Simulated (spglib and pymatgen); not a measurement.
# Nd$_{6}$Zn$_{4}$Pd$_{13}$ structure problem

Space group Im-3m (No. 229); a = b = c = 9.708 Å, α = β = γ = 90.00°

| atom | site | symmetry | x | y | z |
|---|---|---|---|---|---|
| Nd | 12e | 4m.m | 0.0000 | 0.0000 | 0.3028 |
| Zn | 8c | .-3m | 0.2500 | 0.2500 | 0.2500 |
| Pd | 24h | m.m2 | 0.0000 | 0.3311 | 0.3311 |
| Pd | 2a | m-3m | 0.0000 | 0.0000 | 0.0000 |

Question: List the strongest reflections for Cu Kα radiation (λ = 1.54184 Å).

Answer: Simulated powder pattern, Cu Kα, λ = 1.54184 Å (kinematic, ideal powder, no thermal factors, no anomalous dispersion; the 30 strongest lines at most, above 1 %, up to 2θ = 90°):

```json
[
 {"2θ (°)": "12.90", "I/Imax (%)": "4.2", "hkl": "(110)"},
 {"2θ (°)": "18.28", "I/Imax (%)": "1.5", "hkl": "(200)"},
 {"2θ (°)": "29.09", "I/Imax (%)": "28", "hkl": "(310)"},
 {"2θ (°)": "31.93", "I/Imax (%)": "5.7", "hkl": "(222)"},
 {"2θ (°)": "34.57", "I/Imax (%)": "10", "hkl": "(321)"},
 {"2θ (°)": "37.04", "I/Imax (%)": "14", "hkl": "(400)"},
 {"2θ (°)": "39.38", "I/Imax (%)": "100", "hkl": "(330)+(411)"},
 {"2θ (°)": "41.60", "I/Imax (%)": "4.7", "hkl": "(420)"},
 {"2θ (°)": "43.74", "I/Imax (%)": "3.5", "hkl": "(332)"},
 {"2θ (°)": "45.79", "I/Imax (%)": "2.9", "hkl": "(422)"},
 {"2θ (°)": "47.77", "I/Imax (%)": "2.4", "hkl": "(510)+(431)"},
 {"2θ (°)": "53.39", "I/Imax (%)": "2.2", "hkl": "(440)"},
 {"2θ (°)": "55.17", "I/Imax (%)": "8.6", "hkl": "(433)+(530)"},
 {"2θ (°)": "56.91", "I/Imax (%)": "11", "hkl": "(600)+(442)"},
 {"2θ (°)": "58.62", "I/Imax (%)": "7.2", "hkl": "(532)+(611)"},
 {"2θ (°)": "60.30", "I/Imax (%)": "3.3", "hkl": "(620)"},
 {"2θ (°)": "63.57", "I/Imax (%)": "6.7", "hkl": "(622)"},
 {"2θ (°)": "65.17", "I/Imax (%)": "2.6", "hkl": "(631)"},
 {"2θ (°)": "66.76", "I/Imax (%)": "2.0", "hkl": "(444)"},
 {"2θ (°)": "68.32", "I/Imax (%)": "2.0", "hkl": "(550)+(543)"},
 {"2θ (°)": "71.40", "I/Imax (%)": "28", "hkl": "(633)+(721)"},
 {"2θ (°)": "74.42", "I/Imax (%)": "5.1", "hkl": "(730)"},
 {"2θ (°)": "77.40", "I/Imax (%)": "2.6", "hkl": "(651)+(732)"},
 {"2θ (°)": "80.35", "I/Imax (%)": "3.0", "hkl": "(741)+(554)"},
 {"2θ (°)": "81.81", "I/Imax (%)": "2.5", "hkl": "(820)+(644)"},
 {"2θ (°)": "84.72", "I/Imax (%)": "10", "hkl": "(660)+(822)"},
 {"2θ (°)": "86.17", "I/Imax (%)": "2.0", "hkl": "(743)+(831)"}
]
```

Coordinates from mp-1190606 of the Materials Project (computed, not measured). (spglib and pymatgen; tolerance 0.01 Å.)
